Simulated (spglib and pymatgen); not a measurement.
Sr5Pb4 in Pnma

Space group Pnma (No. 62); a = 8.616 Å, b = 17.708 Å, c = 9.026 Å, α = 90.00°, β = 90.00°, γ = 90.00°

```json
[
 {"atom": "Sr", "site": "8d", "symmetry": "1", "x": "0.1574", "y": "0.1236", "z": "0.3236"},
 {"atom": "Sr", "site": "8d", "symmetry": "1", "x": "0.0044", "y": "0.5975", "z": "0.1783"},
 {"atom": "Sr", "site": "4c", "symmetry": ".m.", "x": "0.1731", "y": "0.7500", "z": "0.4955"},
 {"atom": "Pb", "site": "8d", "symmetry": "1", "x": "0.3277", "y": "0.0378", "z": "0.0248"},
 {"atom": "Pb", "site": "4c", "symmetry": ".m.", "x": "0.4537", "y": "0.2500", "z": "0.3927"},
 {"atom": "Pb", "site": "4c", "symmetry": ".m.", "x": "0.2023", "y": "0.2500", "z": "0.6363"}
]
```

Task: How many optical modes are there at Γ, of which symmetry, and which show in IR and Raman spectra?

Result: Point group mmm, 36 atoms in the primitive cell, 108 modes. Γ = 15Ag + 12B1g + 15B2g + 12B3g + 12Au + 15B1u + 12B2u + 15B3u. Acoustic: B1u + B2u + B3u. IR active: 14B1u + 11B2u + 14B3u. Raman active: 15Ag + 12B1g + 15B2g + 12B3g. Silent: 12Au. (Labels as in phonopy's character tables, standard setting.)

Coordinates from mp-1203353 of the Materials Project (computed, not measured). By spglib and pymatgen, symprec 0.01 Å.
